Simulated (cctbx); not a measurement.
# Diagnosing a refinement

Cell a = 7.2400 Å, b = 7.2400 Å, c = 11.5750 Å, α = 90.00°, β = 90.00°, γ = 120.00°; space group P6_3mc (no. 186).

The data are simulated with cctbx, not measured: Mo Kα, λ = 0.71073 Å, to d = 0.8 Å, 70 % of the full sphere, strongest reflection 5000 counts, noise from counting, a 4 % proportional error and a noise floor of 8 counts (s.d.); no absorption, and some extinction, which the refinements don't model.

An anisotropic refinement with weights 1/σ² prints:

```text
Rint 0.046, 39 unique reflections to 2.02 A
cycle     R1     wR2    GooF  max shift (A)
   1  0.0134  0.0295   1.453   0.02313
  12  0.0075  0.0189   0.931   0.00170
final R1 0.0075 wR2 0.0189 GooF 0.931  parameters 27  data/parameter 1.4
atom        x        y        z      Ueq    occ   su(xyz)  su(Uiso or U11)
Mo1    0.33333  0.66667  0.48356   0.0210  1.000  0.00358  0.1048  NPD
Co1    0.16409  0.32818  0.20993   0.0030  1.000  0.01194  0.0595  NPD
S1     0.15603  0.31205  0.60784   0.0277  1.000  0.01965  0.1832  NPD
S2     0.48477  0.51523  0.32464   0.0895  1.000  0.00919  0.1011  NPD
S3     0.33333  0.66667  0.10621  -0.0347  1.000  0.02160  0.1671  NPD
S4     0.00000  0.00000  0.31563  -0.1210  1.000  0.02023  0.1001  NPD
difference map: max 0.11 min -0.05 rms 0.02
Q1    0.0000  0.0000  0.4714    2    0.11  1.80 A from S4
Q2    0.0000  0.0000  0.2083    2    0.07  1.24 A from S4
Q3    0.1921  0.3841  0.0695    6    0.01  1.66 A from Co1
Q4    0.3333  0.6667  0.8478    2    0.01  2.30 A from S2
Q5    0.3333  0.6667  0.3373    2    0.01  1.69 A from Mo1
Q6    0.2432  0.4864  0.5795    6    0.01  1.14 A from S1
```

**Question.** Can this result stand? If not, what is the likely fault?

Mend it. The fault: data cut at low resolution. Against the right model at the same level, R1 goes from 0.0216 to 0.0075 and GooF from 0.94 to 0.93 and Mo1, Co1, S1, S2, S3 and S4 go non-positive-definite. The atoms are right, but there are too few data for the parameters: R1 flatters and the s.u.s grow. Data per parameter fall from 16.6 to 1.4.

The compound is Co3MoS8. The right model at the same level gives:

```text
Rint 0.071, 447 unique reflections to 0.80 A
cycle     R1     wR2    GooF  max shift (A)
   1  0.0224  0.0459   0.970   0.00219
   2  0.0216  0.0444   0.938   0.00000
final R1 0.0216 wR2 0.0444 GooF 0.938  parameters 27  data/parameter 16.6
atom        x        y        z      Ueq    occ   su(xyz)  su(Uiso or U11)
Mo1    0.33333  0.66667  0.48444   0.0048  1.000  0.00007  0.0003
Co1    0.16429  0.32858  0.21037   0.0069  1.000  0.00017  0.0003
S1     0.15946  0.31891  0.60762   0.0103  1.000  0.00041  0.0007
S2     0.48383  0.51617  0.32615   0.0079  1.000  0.00015  0.0006
S3     0.33333  0.66667  0.10278   0.0097  1.000  0.00026  0.0011
S4     0.00000  0.00000  0.31046   0.0091  1.000  0.00028  0.0009
Flack x: 0.07(4)
Hooft y: 0.086(35)  Bijvoet pairs: 210
difference map: max 0.56 min -0.92 rms 0.17
Q1    0.0855  0.1710  0.8721    6    0.58  1.29 A from S4
Q2    0.9920  0.1774  0.2875   12    0.58  1.34 A from S4
Q3    0.0777  0.5388  0.4510    6    0.54  1.47 A from S2
Q4    0.0487  0.0974  0.2334    6    0.53  1.08 A from S4
Q5    0.0667  0.1333  0.4282    6    0.51  1.60 A from S4
Q6    0.1935  0.5967  0.0532    6    0.50  1.05 A from S3
```

This is a model crystal, built by substitution and not relaxed, with assumed displacement parameters.

What the underlying runs cost (cctbx, Co3MoS8), all on 1 thread of Arm Neoverse V2, shared host:

| run | wall time |
| --- | --- |
| refinement | 0.39 s |
| refinement (altered settings) | 0.94 s |

[Middle refinement cycles are left out of these outputs.]

[Logs are printed without paths, hosts, clocks, repeated set-up lines and the standing remarks that a program may print on its own settings, such as how far it seeks lower states.]
